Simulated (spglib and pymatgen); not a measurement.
**Ba$_{12}$Cl$_{5}$F$_{19}$: a form to analyse**

```cif
data_Ba12Cl5F19
_chemical_formula_sum 'Ba12 Cl5 F19'
_space_group_name_H-M_alt 'P-62m'
_space_group_IT_number 189
_space_group_name_Hall 'P -6 -2'
_cell_length_a 14.14830
_cell_length_b 14.14830
_cell_length_c 4.28027
_cell_angle_alpha 90.000
_cell_angle_beta 90.000
_cell_angle_gamma 120.000
loop_
_atom_site_label
_atom_site_type_symbol
_atom_site_symmetry_multiplicity
_atom_site_Wyckoff_symbol
_atom_site_fract_x
_atom_site_fract_y
_atom_site_fract_z
_atom_site_occupancy
Ba1 Ba 3 f 0.00000 0.17800 0.00000 1
Ba2 Ba 6 k 0.16640 0.47550 0.50000 1
Ba3 Ba 3 f 0.00000 0.62680 0.00000 1
Cl1 Cl 3 g 0.18860 0.18860 0.50000 1
Cl2 Cl 2 c 0.33333 0.66667 0.00000 1
F1 F 6 j 0.18280 0.37560 0.00000 1
F2 F 6 k 0.12550 0.63770 0.50000 1
F3 F 3 f 0.00000 0.43810 0.00000 1
F4 F 3 g 0.72020 0.72020 0.50000 1
F5 F 1 a 0.00000 0.00000 0.00000 1
```

Question: Which lines does a powder of this crystal give with Ag Kα radiation (λ = 0.560885 Å)?

Answer: Simulated powder pattern, Ag Kα, λ = 0.560885 Å (kinematic, ideal powder, no thermal factors, no anomalous dispersion; the 30 strongest lines at most, above 1 %, up to 2θ = 30°):

| 2θ (°) | d (Å) | I/Imax (%) | hkl |
|---|---|---|---|
| 7.96 | 4.041 | 24 | (1 0 -1 1) |
| 8.78 | 3.662 | 24 | (1 1 -2 1) |
| 9.10 | 3.537 | 100 | (2 2 -4 0) |
| 9.47 | 3.398 | 21 | (3 1 -4 0) |
| 10.24 | 3.143 | 95 | (2 1 -3 1) |
| 10.89 | 2.955 | 27 | (3 0 -3 1) |
| 11.81 | 2.727 | 12 | (2 2 -4 1) |
| 12.04 | 2.674 | 11 | (4 1 -5 0) |
| 12.10 | 2.661 | 37 | (3 1 -4 1) |
| 14.21 | 2.268 | 15 | (4 1 -5 1) |
| 14.64 | 2.201 | 13 | (5 1 -6 0) |
| 15.06 | 2.140 | 30 | (0002) |
| 15.16 | 2.127 | 42 | (5 0 -5 1) |
| 15.79 | 2.042 | 33 | (6 0 -6 0) |
| 15.83 | 2.037 | 11 | (4 2 -6 1) |
| 16.48 | 1.957 | 23 | (5 1 -6 1) |
| 17.26 | 1.869 | 7.2 | (6 1 -7 0) |
| 17.62 | 1.831 | 38 | (2 2 -4 2) |
| 17.70 | 1.823 | 47 | (4 3 -7 1) |
| 17.82 | 1.811 | 8.0 | (3 1 -4 2) |
| 18.25 | 1.769 | 9.4 | (4 4 -8 0) |
| 21.06 | 1.534 | 8.6 | (5 1 -6 2) |
| 21.88 | 1.477 | 25 | (6 0 -6 2) |
| 22.90 | 1.413 | 21 | (7 2 -9 1) |
| 23.74 | 1.363 | 19 | (2 1 -3 3)+(4 4 -8 2) |
| 23.80 | 1.360 | 12 | (8 1 -9 1) |
| 24.68 | 1.312 | 8.8 | (7 3 -10 1) |
| 26.29 | 1.233 | 7.8 | (5 0 -5 3) |
| 26.35 | 1.230 | 12 | (6 5 -11 1)+(9 1 -10 1) |
| 27.88 | 1.164 | 12 | (4 3 -7 3) |

Structure: Materials Project mp-560641, relaxed with DFT. Analysis: spglib and pymatgen, 0.01 Å.
